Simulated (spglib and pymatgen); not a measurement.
Film: SmGa, Cmcm (No. 63), a = 4.4180 Å, b = 11.1247 Å, c = 4.1287 Å, α = β = γ = 90.00°.

Substrate: GaAs, F-43m (No. 216), a = b = c = 5.7502 Å, α = β = γ = 90.00°; face (110).

Question: Find a small coincidence cell for low-index faces of SmGa on GaAs (110), and its misfit.

Answer: One answer among several that fit: lattice matching after Zur and McGill, cells up to 250 Å², about 3 % in length and 1 % in angle, strain as put on the film; geometry alone, chemistry at the interface ignored.

```csv
film face,film meshes,substrate meshes,area (Å²),side 1 (Å),side 2 (Å),angle (°),strain 1 (%),strain 2 (%)
(100),none,–,–,–,–,–,–,–
(010),4,3,70.1,4.07,17.25,90.0,-1.5,-2.4
(001),none,–,–,–,–,–,–,–
(110),none,–,–,–,–,–,–,–
```

GaAs: The structure is the DFT-relaxed one (GGA, GGA+U or r2SCAN) of Materials Project entry mp-2534.

Coordinates from mp-999177 of the Materials Project (computed, not measured). Worked out with spglib and pymatgen to 0.01 Å.
